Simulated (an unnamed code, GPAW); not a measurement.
# 1T-SnSTe under 2H-ZrBr2, AA: simulated STM images

Wanted: filled- and empty-state images of 1T-SnSTe under 2H-ZrBr2, AA, with its work function.

Main program and level: GPAW 26.7.0 and the unnamed code; unnamed-code plane waves; layer without images along its normal, relaxation of atoms and in-plane cell, with D3(BJ) dispersion, in the first sound run; inputs show where later runs differ.

### 1. The starting structure

The cell holds 6 atoms: 1 Te, 1 Sn, 1 S, 2 Br and 1 Zr. Cell: a = 3.770 Å, b = 3.770 Å, c = 25.272 Å, α = 90.0°, β = 90.0°, γ = 120.0°. Regions: layer 1: 1T-SnSTe, 3 atoms (1 Te, 1 Sn and 1 S); layer 2: 2H-ZrBr2, 3 atoms (2 Br and 1 Zr). Vacuum lies along c.

### 2. Relaxation

Forces are removed first; all later runs use this geometry.

The input, input.yaml:

```yaml
crystal:
  lattice:
    - [3.77028825, 0.0, 0.0]
    - [-1.885144125, 3.2651654041, 0.0]
    - [0.0, 0.0, 25.2720619003]
  atoms:
    - { symbol: Te, position: [0.6666666667, 0.3333333333, 0.3165550968] }
    - { symbol: Sn, position: [0.0, 0.0, 0.3773374604] }
    - { symbol: S, position: [0.3333333333, 0.6666666667, 0.4127293962] }
    - { symbol: Br, position: [0.3333333333, 0.6666666667, 0.5353944961] }
    - { symbol: Zr, position: [0.0, 0.0, 0.6094196997] }
    - { symbol: Br, position: [0.3333333333, 0.6666666667, 0.6834449032] }
  periodic: [true, true, false]
kpoints:
  mp_grid: { grid: [9, 9, 1] }
hamiltonian:
  xc: pbe
  dispersion: d3bj
scf:
  occupations: { method: fermi_dirac, width: 0.05 }
relax:
  f_tol: 0.01
  max_steps: 90
  cell: {}
```

On the command line:

```console
> dft run input.yaml --threads 4 --pin off --max-ram 8192MiB --backend cpu --events-out ev --progress --plain --runs-dir out
```

Numbers of over 12 decimals in the logs are rounded to 6 here.

The program printed:

```text
Warning: crystal.periodic: the lattice vector that does not repeat stood 0.000° off the slab's normal, 25.272 Å along it as the deck builds it. The run solves the slab on a vector along the normal, 42.344 Å long, with every atom where it was (on the deck's vector they left 16.00 Å outside them, and the widest stretch free of ions among them is 3.10 Å). A fractional position that the run reports is one of the run's ce [...]
crystal.periodic: the lattice vector that does not repeat stood 0.000° off the slab's normal, 25.272 Å along it as the deck builds it. The run solves the slab on a vector along the normal, 42.344 Å long, with every atom where it was (on the deck's vector they left 16.00 Å outside them, and the widest stretch free of ions among them is 3.10 Å). A fractional position that the run reports is one of the run's cell, which [...]
Engine: dft, x86_64-unknown-linux-gnu
Pseudopotentials: kind: paw
Pseudopotential: Te, paw, valence charge 16, recommended cutoff 420 eV (normal), Te.paw
Pseudopotential: Sn, paw, valence charge 14, recommended cutoff 420 eV (normal), Sn.paw
Pseudopotential: S, paw, valence charge 6, recommended cutoff 420 eV (normal), S.paw
Pseudopotential: Br, paw, valence charge 7, recommended cutoff 420 eV (normal), Br.paw
Pseudopotential: Zr, paw, valence charge 12, recommended cutoff 420 eV (normal), Zr.paw
Functional definition: PBE
  parameter kappa = 0.804
  parameter beta = 0.066725
  exchange = pbe_x(kappa = kappa, mu = beta*pi^2/3)
  correlation = pbe_c(beta = beta)
Crystal: 6 atoms, lattice volume = 521.282 Å³
Basis set: ecut = 420 eV, 10245 PW (Γ), exchange–correlation on 54×54×576 points (8 copies of the dense FFT grid, shifted against one another)
Bands: 38, of which v1, the nominal top of the filled ones, is band 31 counted from 1 (30 counted from 0)
Symmetry: 6 space group operations
Space group: P3m1 (ITA 156), of the structure as read, at distance tolerance 8.0e-5 Å
k-points: 12 of 81 (time reversal used)
Non-local potential: Te, projectors of the file, l = 0: 2, l = 1: 2, l = 2: 2, l = 3: 2
Non-local potential: Sn, projectors of the file, l = 0: 2, l = 1: 2, l = 2: 2, l = 3: 2
Non-local potential: S, projectors of the file, l = 0: 2, l = 1: 2, l = 2: 2
Non-local potential: Br, projectors of the file, l = 0: 2, l = 1: 2, l = 2: 2
Non-local potential: Zr, projectors of the file, l = 0: 3, l = 1: 2, l = 2: 2, l = 3: 2
PAW form: soft (Blöchl's): semilocal exchange-correlation on the pseudo side does not see the compensation charge
PAW one-centre angular grid: Te, 590 points (default); XC on 64 Gauss nodes
PAW one-centre angular grid: Sn, 590 points (default); XC on 64 Gauss nodes
PAW one-centre angular grid: S, 110 points (default); XC on 64 Gauss nodes
PAW one-centre angular grid: Br, 110 points (default); XC on 64 Gauss nodes
PAW one-centre angular grid: Zr, 590 points (default); XC on 64 Gauss nodes
Initial density: superposition of atomic densities (neutral atoms: chi_scale 0, normalization atom), corrected by the library's trained network
Initial wavefunctions: pseudopotential atomic-orbital guess
Functional: x = pbe(κ = 0.804, μ = 0.219515), c = pbe(β = 0.066725)
SCF iter   1: F=—  HF=-23659.728125 eV  |F-HF|=—  |Δ(HF+E_count)|=         —  Δρ=2.60e-3  dr2=7.76e-1  ethr=1.77e-3  ⟨swp⟩=16.0  Hψ=3274  notcnv=0  defer=2
preconditioner: auto → LDOS  [insulator: Δε(μ)=0.246 eV  Ē_g=8.891 eV  σ=0.050 eV  W_gap=0.74  n_scr=24 (ndim 8)  ℏωp=9.5 eV  f_vac=0.690  D(μ)=1.70/eV (n_scr^D=10)  ε∞_Penn≈2.1  β→1.0]
SCF iter   2: F=—  HF=-23659.798929 eV  |F-HF|=—  |Δ(HF+E_count)|=   7.08e-2  Δρ=3.42e-3  dr2=1.02e0  ethr=1.25e-3  ⟨swp⟩=4.2  Hψ=955  notcnv=0  defer=17
SCF iter   3: F=—  HF=-23659.704502 eV  |F-HF|=—  |Δ(HF+E_count)|=   9.44e-2  Δρ=1.35e-3  dr2=1.77e-1  ethr=1.25e-3  ⟨swp⟩=3.2  Hψ=664  notcnv=0  defer=14
SCF iter   4: F=—  HF=-23659.694530 eV  |F-HF|=—  |Δ(HF+E_count)|=   9.97e-3  Δρ=3.67e-4  dr2=2.04e-3  ethr=2.85e-4  ⟨swp⟩=3.4  Hψ=798  notcnv=0  defer=13
SCF iter   5: F=—  HF=-23659.694642 eV  |F-HF|=—  |Δ(HF+E_count)|=   1.12e-4  Δρ=2.01e-4  dr2=7.96e-4  ethr=3.29e-6  ⟨swp⟩=3.7  Hψ=1064  notcnv=0  defer=13
SCF iter   6: F=—  HF=-23659.694673 eV  |F-HF|=—  |Δ(HF+E_count)|=   3.12e-5  Δρ=1.16e-4  dr2=2.59e-4  ethr=1.28e-6  ⟨swp⟩=2.6  Hψ=748  notcnv=0  defer=13
SCF iter   7: F=—  HF=-23659.694678 eV  |F-HF|=—  |Δ(HF+E_count)|=   4.63e-6  Δρ=5.95e-5  dr2=5.98e-5  ethr=4.18e-7  ⟨swp⟩=2.9  Hψ=729  notcnv=0  defer=13
SCF iter   8: F=—  HF=-23659.694839 eV  |F-HF|=—  |Δ(HF+E_count)|=   1.61e-4  Δρ=2.28e-5  dr2=5.87e-6  ethr=9.65e-8  ⟨swp⟩=3.0  Hψ=822  notcnv=0  defer=13
SCF iter   9: F=—  HF=-23659.694841 eV  |F-HF|=—  |Δ(HF+E_count)|=   2.51e-6  Δρ=2.68e-5  dr2=6.75e-6  ethr=9.46e-9  ⟨swp⟩=3.0  Hψ=872  notcnv=0  defer=13
SCF iter  10: F=—  HF=-23659.694840 eV  |F-HF|=—  |Δ(HF+E_count)|=   1.92e-6  Δρ=6.40e-6  dr2=3.02e-7  ethr=9.46e-9  ⟨swp⟩=2.3  Hψ=720  notcnv=0  defer=13
SCF iter  11: F=-23659.694840 eV  HF=-23659.694840 eV  |F-HF|=2.30e-8  |Δ(HF+E_count)|=   2.50e-9  Δρ=2.04e-6  dr2=4.47e-8  ethr=1.61e-10  ⟨swp⟩=7.8  Hψ=2290  notcnv=0
SCF 1 converged in 11 iterations: F = -23659.694840 eV  dr2 = 4.47e-8
  greatest PAW one-centre occupation: 0.998 electrons in one spin orbital (limit 2), on the Te atom at site 0 (counted from 0), in its partial waves of l = 2
relax step   1: F+E_penalty+E_count = -23659.69483952 eV  Δ(F+E_penalty+E_count) = +0.000e0 eV  max|allowed force component| = 4.684e0 eV/Å  Δτ_max = 0.0000 Å  P = +12.257 N/m  Ω = 521.282 Å³  fix = [c, alpha, beta]  reactions: c +0.000 N/m  (11 SCF iters, dr2 threshold 1.00e-7 eV, accepted)
Crystal: 6 atoms, lattice volume = 526.512 Å³
Basis set: ecut = 420 eV, 10293 PW (Γ), exchange–correlation on 54×54×576 points (8 copies of the dense FFT grid, shifted against one another)
Initial density: handed on by an earlier stage of this run
Initial wavefunctions: those handed on with the density
iter 1 solved again at ethr=4.05e-4 eV; its pass at ethr=3.10e-3 eV (dr2=2.51e-1 eV) is discarded
SCF iter   1: F=—  HF=-23661.157806 eV  |F-HF|=—  |Δ(HF+E_count)|=         —  Δρ=3.74e-3  dr2=2.50e-1  ethr=4.05e-4  ⟨swp⟩=2.4  Hψ=3306  notcnv=0
preconditioner: auto → LDOS  [metal: Δε(μ)=0.102 eV  Ē_g=8.712 eV  σ=0.050 eV  W_gap=0.46  n_scr=24 (ndim 8)  ℏωp=9.4 eV  f_vac=0.687  D(μ)=1.60/eV (n_scr^D=8)  β→1.0]
SCF iter   2: F=—  HF=-23661.159989 eV  |F-HF|=—  |Δ(HF+E_count)|=   2.18e-3  Δρ=2.48e-3  dr2=1.43e-1  ethr=4.04e-4  ⟨swp⟩=3.9  Hψ=825  notcnv=0
[...]
SCF iter  10: F=-23662.006386 eV  HF=-23662.006386 eV  |F-HF|=2.88e-7  |Δ(HF+E_count)|=   9.12e-7  Δρ=5.01e-6  dr2=3.29e-7  ethr=9.68e-10  ⟨swp⟩=5.2  Hψ=2486  notcnv=0
SCF 3 converged in 10 iterations: F = -23662.006386 eV  dr2 = 3.29e-7
relax step   3: F+E_penalty+E_count = -23662.00638611 eV  Δ(F+E_penalty+E_count) = -8.730e-1 eV  max|allowed force component| = 9.219e-1 eV/Å  Δτ_max = 0.1948 Å  P = -0.456 N/m  Ω = 520.628 Å³  energy of the carried Pulay correction = +4.993e-5 eV  fix = [c, alpha, beta]  reactions: c -0.000 N/m  (10 SCF iters, dr2 threshold 6.00e-7 eV, accepted)
[...]
relax step   4: F+E_penalty+E_count = -23662.24219378 eV  Δ(F+E_penalty+E_count) = -2.358e-1 eV  max|allowed force component| = 5.306e-1 eV/Å  Δτ_max = 0.1946 Å  P = -0.678 N/m  Ω = 512.332 Å³  energy of the carried Pulay correction = +6.885e-4 eV  fix = [c, alpha, beta]  reactions: c -0.000 N/m  (7 SCF iters, dr2 threshold 6.00e-7 eV, accepted)
[...]
relax step   5: F+E_penalty+E_count = -23662.34217585 eV  Δ(F+E_penalty+E_count) = -9.998e-2 eV  max|allowed force component| = 2.322e-1 eV/Å  Δτ_max = 0.1942 Å  P = -0.266 N/m  Ω = 500.048 Å³  energy of the carried Pulay correction = +1.653e-3 eV  fix = [c, alpha, beta]  reactions: c -0.000 N/m  (7 SCF iters, dr2 threshold 6.00e-7 eV, accepted)
[...]
relax step   6: F+E_penalty+E_count = -23662.36444971 eV  Δ(F+E_penalty+E_count) = -2.227e-2 eV  max|allowed force component| = 1.003e-1 eV/Å  Δτ_max = 0.0874 Å  P = -0.042 N/m  Ω = 497.970 Å³  energy of the carried Pulay correction = +1.819e-3 eV  fix = [c, alpha, beta]  reactions: c -0.000 N/m  (7 SCF iters, dr2 threshold 6.00e-7 eV, accepted)
[...]
relax step   7: F+E_penalty+E_count = -23662.37049065 eV  Δ(F+E_penalty+E_count) = -6.041e-3 eV  max|allowed force component| = 4.854e-2 eV/Å  Δτ_max = 0.0651 Å  P = -0.013 N/m  Ω = 497.831 Å³  energy of the carried Pulay correction = +1.830e-3 eV  fix = [c, alpha, beta]  reactions: c -0.000 N/m  (7 SCF iters, dr2 threshold 6.00e-7 eV, accepted)
[...]
relax step   8: F+E_penalty+E_count = -23662.37081367 eV  Δ(F+E_penalty+E_count) = -3.230e-4 eV  max|allowed force component| = 2.449e-2 eV/Å  Δτ_max = 0.0215 Å  P = +0.020 N/m  Ω = 497.871 Å³  energy of the carried Pulay correction = +1.827e-3 eV  fix = [c, alpha, beta]  reactions: c +0.000 N/m  (7 SCF iters, dr2 threshold 1.47e-7 eV, accepted)
[...]
relax step   9: F+E_penalty+E_count = -23662.37085059 eV  Δ(F+E_penalty+E_count) = -3.692e-5 eV  max|allowed force component| = 1.271e-3 eV/Å  Δτ_max = 0.0026 Å  P = -0.011 N/m  Ω = 497.881 Å³  energy of the carried Pulay correction = +1.826e-3 eV  fix = [c, alpha, beta]  reactions: c -0.000 N/m  (6 SCF iters, dr2 threshold 3.75e-8 eV, accepted)
Basis set: ecut = 420 eV, 9729 PW (Γ), exchange–correlation on 50×50×576 points (8 copies of the dense FFT grid, shifted against one another)
Initial wavefunctions: pseudopotential atomic-orbital guess (no wavefunctions were taken with the density)
iter 1 solved again at ethr=2.53e-7 eV; its pass at ethr=3.10e-3 eV (dr2=1.57e-4 eV) is discarded
SCF iter   1: F=—  HF=-23662.369575 eV  |F-HF|=—  |Δ(HF+E_count)|=         —  Δρ=2.26e-5  dr2=3.51e-7  ethr=2.53e-7  ⟨swp⟩=6.2  Hψ=5214  notcnv=0
preconditioner: auto → LDOS  [metal: Δε(μ)=0.085 eV  Ē_g=7.384 eV  σ=0.050 eV  W_gap=0.40  n_scr=24 (ndim 8)  ℏωp=9.1 eV  f_vac=0.662  D(μ)=1.91/eV (n_scr^D=10)  β→1.0]
SCF iter   2: F=—  HF=-23662.369672 eV  |F-HF|=—  |Δ(HF+E_count)|=   9.71e-5  Δρ=5.22e-6  dr2=1.58e-7  ethr=5.67e-10  ⟨swp⟩=4.2  Hψ=1347  notcnv=0
SCF iter   3: F=—  HF=-23662.369672 eV  |F-HF|=—  |Δ(HF+E_count)|=   6.34e-8  Δρ=1.43e-6  dr2=1.33e-8  ethr=2.54e-10  ⟨swp⟩=2.1  Hψ=825  notcnv=0
SCF iter   4: F=—  HF=-23662.369672 eV  |F-HF|=—  |Δ(HF+E_count)|=   2.02e-9  Δρ=3.73e-7  dr2=2.36e-9  ethr=2.14e-11  ⟨swp⟩=3.0  Hψ=889  notcnv=0
SCF iter   5: F=—  HF=-23662.369672 eV  |F-HF|=—  |Δ(HF+E_count)|=  9.46e-11  Δρ=1.20e-7  dr2=6.44e-11  ethr=3.81e-12  ⟨swp⟩=3.1  Hψ=945  notcnv=0
SCF iter   6: F=—  HF=-23662.369672 eV  |F-HF|=—  |Δ(HF+E_count)|=  6.26e-10  Δρ=3.85e-8  dr2=1.91e-11  ethr=1.00e-12  ⟨swp⟩=10.2  Hψ=3058  notcnv=0
SCF iter   7: F=-23662.369672 eV  HF=-23662.369672 eV  |F-HF|=3.27e-11  |Δ(HF+E_count)|=  3.64e-11  Δρ=1.06e-8  dr2=7.60e-13  ethr=1.00e-12  ⟨swp⟩=8.0  Hψ=2380  notcnv=0
SCF 10 converged in 7 iterations: F = -23662.369672 eV  dr2 = 7.60e-13
relax step  10: F+E_penalty+E_count = -23662.36967172 eV  Δ(F+E_penalty+E_count) = +1.179e-3 eV  max|allowed force component| = 1.277e-3 eV/Å  Δτ_max = 0.0000 Å  P = -0.031 N/m  Ω = 497.881 Å³  fix = [c, alpha, beta]  reactions: c -0.000 N/m  stress off target by 3.11e-2 N/m on what of the cell is left free  SCF on the basis re-selected at this cell (its energy is not comparable with the rows above)  (7 SCF iters)
basis re-selected at this cell: Δ(F+E_penalty+E_count) = +1.179e-3 eV, ΔP = -0.020 N/m vs the last step (what re-selecting the basis moved, of the pressure what is left beyond the Pulay correction that the steps carried, after the strain that the cell walked since its last selection, with what the two solves' SCF thresholds leave and, on support functions, any second-order correction that the steps lacked; it is no measure of the basis error at this ecutwfc). The dense FFT grid was sized anew with the basis: this SCF ran on 25×25×288 points, the steps before it on 27×27×288, so part of this shift can come from that change (see relax.cell in the input reference). [rest of the remark cut]
SCF converged after 7 iterations
Free energy (F): -23662.369672 eV
Harris-Foulkes:  -23662.369672 eV  (|F-HF|=3.27e-11)
Internal energy: -23662.353489 eV  (E = F + TS)
E sigma→0 (E₀):  -23662.361580 eV
Entropy (-TS):   -0.016183 eV (-2.697 meV/atom)
Fermi energy:    -4.098341 eV
--- Per-component energies (eV) ---
  E_band       = -1329.157229
  E_kinetic    = 1074.639914
  E_local      = -184656.506166  (includes V_loc(G=0)·N_el)
  E_nonlocal   = -92.142143
  E_hartree    = 91939.348394
  E_xc         = -1293.699647
  E_vxc        = -684.937247  (∫ρ·V_xc dr)
  E_paw        = -16849.821296  (= ΣΔE_a)
  E_vpaw       = -848.908294  (= ΣTr[D̂ρ^β])
  E_aug_tail   = -0.000151  (compensation charges beyond the density's cutoff)
  E_ewald      = 86217.605087
  E_disp       = -1.777481  (pairwise vdW)
  E_smearing   = -0.016183  (= −TS)
  E_closure    = 0.000000  (closes the sum)
  Σ components = -23662.369672   (vs F -23662.369672, Δ=0.00e0)
--- Forces (eV/Å), atoms counted from 1 ---
  atom   1  Te     0.00000000     0.00000000    -0.00054237
  atom   2  Sn    -0.00000000     0.00000000     0.00077970
  atom   3  S     -0.00000000     0.00000000    -0.00029762
  atom   4  Br     0.00000000    -0.00000000    -0.00074826
  atom   5  Zr     0.00000000    -0.00000000     0.00127734
  atom   6  Br     0.00000000    -0.00000000    -0.00046854
  max |Σ_I F_I| component: 2.55e-7 eV/Å
--- 2D stress c σ (N/m, compression-positive) ---
       -0.031116      -0.000000      -0.000000
       -0.000000      -0.031116      -0.000000
       -0.000000      -0.000000      -0.000000
  P = ½ c Tr σ = -0.0311 N/m
--- Relaxed structure (9 steps of the walk, 9 accepted, 1 SCFs on fresh bases) ---
  F+E_penalty+E_count = -23662.36967172 eV   max|allowed force component| = 1.277e-3 eV/Å   (the final SCF, on the basis selected at the relaxed cell)
  cell:  # Å, volume = 497.8807 Å³
    - [3.684688, -6.335682028579002e-18, 0]
    - [-1.842344, 3.191034, 0]
    - [0, 0, 42.344124]
  atoms:
    - { symbol: Te, position: [0.666667, 0.333333, 0.166538] }
    - { symbol: Sn, position: [-7.444371491055071e-17, -2.1587669922548894e-17, 0.213559] }
    - { symbol: S, position: [0.333333, 0.666667, 0.248602] }
    - { symbol: Br, position: [0.333333, 0.666667, 0.332659] }
    - { symbol: Zr, position: [-5.605795349679791e-17, -2.1587669922548903e-17, 0.374189] }
    - { symbol: Br, position: [0.333333, 0.666667, 0.416065] }
```

Elapsed: 68 s, on 4 threads of Intel Xeon Platinum 8488C (Sapphire Rapids), shared host; peak memory 1.1 GiB; 4 min of CPU time.

The steps of the relaxation:

```tsv
step	energy less that of the first step (eV)	largest force component (eV/Å)	volume (Å³)
1	0.0000	4.6835	521.28
2	-1.4386	3.0123	526.51
3	-2.3115	0.9219	520.63
4	-2.5474	0.5306	512.33
5	-2.6473	0.2322	500.05
6	-2.6696	0.1003	497.97
7	-2.6757	0.0485	497.83
8	-2.6760	0.0245	497.87
9	-2.6760	0.0013	497.88
10*	-2.6748	0.0013	497.88
```

Relaxation steps marked * repeat the geometry before them on a plane-wave basis chosen anew for their cell, so energy and pressure can jump there.

The run keeps the 6 symmetry operations that it works with, so distortions that break them were not tested.

```tsv
cell as run	before	after	change
a (Å)	3.770	3.685	-2.3 %
b (Å)	3.770	3.685	-2.3 %
```

The atoms that moved most (Å, along periodic axes as changes of fractional coordinates times the final cell, across vacuum about the mean position):

```tsv
atom	dx	dy	dz	length
Te1	0.000	0.000	-0.948	0.948
Br4	0.000	0.000	0.556	0.556
Sn2	0.000	0.000	-0.493	0.493
Zr5	0.000	0.000	0.443	0.443
Br6	0.000	0.000	0.346	0.346
S3	0.000	0.000	0.096	0.096
```

Final coordinates:

```cif
data_structure
_symmetry_space_group_name_H-M 'P 1'
_symmetry_Int_Tables_number 1
_cell_length_a 3.6847
_cell_length_b 3.6847
_cell_length_c 42.3441
_cell_angle_alpha 90.000
_cell_angle_beta 90.000
_cell_angle_gamma 120.000
_cell_volume 497.88
loop_
_atom_site_label
_atom_site_type_symbol
_atom_site_fract_x
_atom_site_fract_y
_atom_site_fract_z
_atom_site_occupancy
Te1 Te 0.66667 0.33333 0.16654 1
Sn2 Sn 0.00000 0.00000 0.21356 1
S3 S 0.33333 0.66667 0.24860 1
Br4 Br 0.33333 0.66667 0.33266 1
Zr5 Zr 0.00000 0.00000 0.37419 1
Br6 Br 0.33333 0.66667 0.41607 1
```

This step gave:

```yaml
free_energy: -23662.3697 eV
smearing_term_ts: 0.01618 eV
symmetry_operations: 6
```

The relaxation lowered the energy of the cell by 2.67 eV.

(Part 1 of 3 ends here.)

[Logs are printed without paths, hosts, clocks, repeated set-up lines and the standing remarks that a program may print on its own settings, such as how far it seeks lower states.]

[Hosts, paths, dates, database ids (printed as entryN), source tags and the programs' standing remarks are cut or masked in the printed files.]
